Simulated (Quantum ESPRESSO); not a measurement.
A self-consistent single point of ZrO2 (Fm-3m, 3 atoms in the cell) with Quantum ESPRESSO.

Level of theory: PBEsol, SSSP 1.1.2 efficiency (PBE) pseudopotentials (plane waves; Quantum ESPRESSO).

```xyz
3
Lattice="0.0000 2.5748 2.5748 2.5748 0.0000 2.5748 2.5748 2.5748 0.0000" Properties=species:S:1:pos:R:3 pbc="T T T"
Zr     0.0000     0.0000     0.0000
O      1.2874     1.2874     1.2874
O      3.8622     3.8622     3.8622
```

Reference input (self-consistent single point, DFT, PBE, plane waves, SSSP 1.1.2 efficiency (PBE) pseudopotentials): ecutwfc = 55 Ry; ecutrho = 440 Ry; occupations = smearing; smearing = fermi-dirac; degauss = 0.0036749 Ry; potentials = {Zr: Zr_pbe_v1.uspp.F.UPF, O: O.pbe-n-kjpaw_psl.0.1.UPF}; K_POINTS = automatic 6 6 6 0 0 0; conv_thr = 1e-10 Ry; mixing_beta = 0.7. This run's input differs from it in these lines:

```diff
@@ -17,2 +17,3 @@
   degauss = 0.0036749
+  input_dft = 'pbesol'
 /
```

The program printed (abridged):

```
     Self-consistent Calculation

     iteration #  1     ecut=    55.00 Ry     beta= 0.70

     negative rho (up, down):  6.226E-02 0.000E+00

     total energy              =    -181.29408325 Ry
     estimated scf accuracy    <       1.02628535 Ry

     iteration #  2     ecut=    55.00 Ry     beta= 0.70

     negative rho (up, down):  6.159E-02 0.000E+00

     total energy              =    -181.07433919 Ry
     estimated scf accuracy    <       3.38826618 Ry

     iteration #  3     ecut=    55.00 Ry     beta= 0.70

     negative rho (up, down):  6.218E-02 0.000E+00

     total energy              =    -181.83181175 Ry
     estimated scf accuracy    <       0.04189753 Ry

   [... 6 blocks of this kind left out ...]

     iteration # 10     ecut=    55.00 Ry     beta= 0.70

     negative rho (up, down):  6.384E-02 0.000E+00

     total energy              =    -181.82933839 Ry
     estimated scf accuracy    <       0.00000004 Ry

     iteration # 11     ecut=    55.00 Ry     beta= 0.70

     negative rho (up, down):  6.384E-02 0.000E+00
     End of self-consistent calculation

     the Fermi energy is    13.8203 ev

!    total energy              =    -181.82933840 Ry
     estimated scf accuracy    <          5.4E-11 Ry
     smearing contrib. (-TS)   =      -0.00000000 Ry
     internal energy E=F+TS    =    -181.82933840 Ry

     convergence has been achieved in  11 iterations

     negative rho (up, down):  6.384E-02 0.000E+00

     Forces acting on atoms (cartesian axes, Ry/au):

     atom    1 type  1   force =     0.00000000    0.00000000    0.00000000
   [... zero for the other atoms too ...]

     Total force =     0.000000     Total SCF correction =     0.000000

     negative rho (up, down):  6.384E-02 0.000E+00
          total   stress  (Ry/bohr**3)                   (kbar)     P=     -116.56
  -0.00079234   0.00000000  -0.00000000         -116.56        0.00       -0.00
  -0.00000000  -0.00079234   0.00000000           -0.00     -116.56        0.00
  -0.00000000   0.00000000  -0.00079234           -0.00        0.00     -116.56

   JOB DONE.
```

The run converged in 11 iterations. Against the reference run the pressure goes from -4.89 to -11.66 GPa and the gap on the mesh goes from 3.260 to 3.199 eV.

The starting cell has typed, rounded lattice constants, without a prior relaxation at this level. Its lattice was rescaled by a random factor within 2.5 % of one. With a pressure of about -12 GPa the cell is away from its equilibrium volume at this level.
